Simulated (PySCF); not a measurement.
Gas-phase reaction: Ti(OH)4 ⇌ TiO2 + 2 OH + 2 H

Computed with PySCF and rigid-rotor harmonic-oscillator thermochemistry at 1 bar. † marks an energy on the PBE0/def2-TZVP geometry and frequencies; other levels use their own. MP2 and CCSD(T) freeze the core. 6-31G* has spherical d functions here. Open shells (unrestricted): OH (multiplicity 2), H (multiplicity 2); the rest are closed-shell singlets. Spin-orbit splitting is ignored; it lowers the true energy and changes the entropy of OH. B3LYP is the form with VWN-RPA correlation. Ti(OH)4: computed as isolated molecules; such fragments, hydroxides, amides, oligomers or adducts are transient or little studied in the gas. MP2 isn't extrapolated to the basis-set limit. CCSD(T) isn't extrapolated to the basis-set limit. Warning, large T1 diagnostic: Ti(OH)4, TiO2 (CCSD(T)/def2-SVP†).

| level | ΔH°(298 K), kJ |
|---|---|
| B3LYP/6-31G* | 1453 |
| B3LYP/def2-TZVP† | ? |
| BLYP/def2-TZVP† | 1428 |
| CCSD(T)/def2-SVP† | 1419 |
| MP2/def2-SVP† | 1370 |
| PBE/def2-TZVP† | ? |
| PBE0/def2-SVP† | 1473 |
| LDA/def2-TZVP† | ? |
| ωB97M-V/def2-TZVP† | ? |

Q: What belongs in the gaps?

A: 
- B3LYP/def2-TZVP†, ΔH°(298 K), kJ: 1462
- PBE/def2-TZVP†, ΔH°(298 K), kJ: 1449
- LDA/def2-TZVP†, ΔH°(298 K), kJ: 1672
- ωB97M-V/def2-TZVP†, ΔH°(298 K), kJ: 1500
